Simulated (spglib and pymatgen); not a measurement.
**CaRhO₃ in Cmcm**

Space group Cmcm (No. 63); a = 3.1131 Å, b = 9.8019 Å, c = 7.2976 Å, α = β = γ = 90.00°

```tsv
atom	site	symmetry	x	y	z
Ca	4c	m2m	0.0000	0.2502	0.2500
Rh	4a	2/m..	0.0000	0.0000	0.0000
O	4c	m2m	0.0000	0.0755	0.7500
O	8f	m..	0.0000	0.6266	0.0522
```

Problem. What layers does a cut along (001) meet, and what is the surface unit cell?

Solution. Surface mesh 3.113 Å × 5.142 Å, angle 107.6°, area 15.26 Å². The stacking repeats (up to a lateral shift) every 7.298 Å. Layers (atoms within 0.1 Å grouped), per mesh:

```csv
layer,height (Å),atoms,gap to next (Å)
1,0.00,Ca O,1.44
2,1.44,O,0.38
3,1.82,Rh,0.38
4,2.21,O,1.44
5,3.65,Ca O,1.44
6,5.09,O,0.38
7,5.47,Rh,0.38
8,5.85,O,1.44
```

Coordinates from mp-1078659 of the Materials Project (computed, not measured). By spglib and pymatgen, symprec 0.01 Å.
